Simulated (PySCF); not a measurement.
Gas-phase reaction: AlF₃ + 3 C₃H₆ (cyclic) → Al(CH₃)₃ + C₆H₆ + 3 HF

Energies from PySCF, thermal terms from the rigid-rotor harmonic-oscillator model, ideal gas at 1 bar. † marks an energy on the PBE0/def2-TZVP geometry and frequencies. All species are closed-shell singlets.

r2SCAN/def2-TZVP† gives ΔH°(298 K) = 276 kJ.

Problem. What do BLYP/def2-TZVP†, M06-2X/def2-TZVP†, ωB97M-V/def2-TZVP† give?

Solution. BLYP/def2-TZVP†: 236 kJ; M06-2X/def2-TZVP†: 300 kJ; ωB97M-V/def2-TZVP†: 275 kJ. For scale, ΔH°(298 K) is 276 kJ at this level, 275 kJ at ωB97M-V/def2-TZVP†, and runs from 236 to 385 kJ over the 17 levels computed.
